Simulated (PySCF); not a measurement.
Gas-phase reaction: 6 SiH2Cl = 2 SiHCl3 + i-Si4H10

Method: PySCF energies plus ideal-gas RRHO corrections (1 bar). † marks an energy on the PBE0/def2-TZVP geometry and frequencies; other levels use their own. MP2 freezes the core. 6-31G* has spherical d functions here. Open shells (unrestricted): SiH2Cl (multiplicity 2); the rest are closed-shell singlets. B3LYP is the form with VWN-RPA correlation. SiH2Cl: computed as isolated molecules; such fragments, hydroxides, amides, oligomers or adducts are transient or little studied in the gas. MP2 isn't extrapolated to the basis-set limit.

```json
[
 {"level": "B3LYP/6-31G*", "ΔH°(298 K), kJ": "?"},
 {"level": "B3LYP/def2-TZVP†", "ΔH°(298 K), kJ": "-900"},
 {"level": "BLYP/def2-TZVP†", "ΔH°(298 K), kJ": "?"},
 {"level": "HF/def2-TZVP†", "ΔH°(298 K), kJ": "-706"},
 {"level": "M06-2X/def2-TZVP†", "ΔH°(298 K), kJ": "-941"},
 {"level": "MP2/def2-TZVPP†", "ΔH°(298 K), kJ": "-1002"},
 {"level": "PBE0/def2-SVP†", "ΔH°(298 K), kJ": "-966"},
 {"level": "r2SCAN/def2-TZVP†", "ΔH°(298 K), kJ": "?"},
 {"level": "LDA/def2-TZVP†", "ΔH°(298 K), kJ": "-1078"},
 {"level": "ωB97M-V/def2-TZVP†", "ΔH°(298 K), kJ": "-1019"},
 {"level": "ωB97X-V/def2-TZVP†", "ΔH°(298 K), kJ": "?"}
]
```

Q: What belongs in the gaps?

A: 
- B3LYP/6-31G*, ΔH°(298 K), kJ: -902
- BLYP/def2-TZVP†, ΔH°(298 K), kJ: -861
- r2SCAN/def2-TZVP†, ΔH°(298 K), kJ: -931
- ωB97X-V/def2-TZVP†, ΔH°(298 K), kJ: -1024
